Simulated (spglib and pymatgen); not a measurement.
# NdHo$_{3}$S$_{6}$ structure problem

Here is the system:

```
CELL_PARAMETERS angstrom
     11.02498     0.00000     0.00000
      0.00000     3.96693     0.00000
     -3.63879     0.00000    10.69241
ATOMIC_POSITIONS crystal
  Nd 0.54820 0.75000 0.19430
  Nd 0.45180 0.25000 0.80570
  Ho 0.17970 0.75000 0.00220
  Ho 0.82030 0.25000 0.99780
  Ho 0.93970 0.75000 0.33270
  Ho 0.06030 0.25000 0.66730
  Ho 0.66160 0.75000 0.58660
  Ho 0.33840 0.25000 0.41340
  S  0.97770 0.75000 0.11210
  S  0.02230 0.25000 0.88790
  S  0.30360 0.75000 0.25120
  S  0.69640 0.25000 0.74880
  S  0.89550 0.75000 0.55970
  S  0.10450 0.25000 0.44030
  S  0.41820 0.75000 0.59380
  S  0.58180 0.25000 0.40620
  S  0.23600 0.75000 0.77290
  S  0.76400 0.25000 0.22710
  S  0.61810 0.75000 0.96340
  S  0.38190 0.25000 0.03660
```

Q: What is the symmetry of this crystal? Give space group, standard cell and sites.

A: Monoclinic, point group 2/m, Pearson symbol mP20; the primitive cell holds 20 atoms. Sites, in one of the equivalent choices of origin:

Space group P2₁/m (No. 11); a = 11.0250 Å, b = 3.9669 Å, c = 11.2946 Å, α = γ = 90.00°, β = 108.79°

```
atom  site  symmetry       x       y       z
----  ----  --------  ------  ------  ------
Nd      2e         m  0.5482  0.7500  0.1943
Ho      2e         m  0.1797  0.7500  0.0022
Ho      2e         m  0.0603  0.2500  0.6673
Ho      2e         m  0.3384  0.2500  0.4134
S       2e         m  0.0223  0.2500  0.8879
S       2e         m  0.3036  0.7500  0.2512
S       2e         m  0.1045  0.2500  0.4403
S       2e         m  0.5818  0.2500  0.4062
S       2e         m  0.7640  0.2500  0.2271
S       2e         m  0.3819  0.2500  0.0366
```

The structure is the DFT-relaxed one (GGA, GGA+U or r2SCAN) of Materials Project entry mp-1189307. (spglib and pymatgen; tolerance 0.01 Å.)
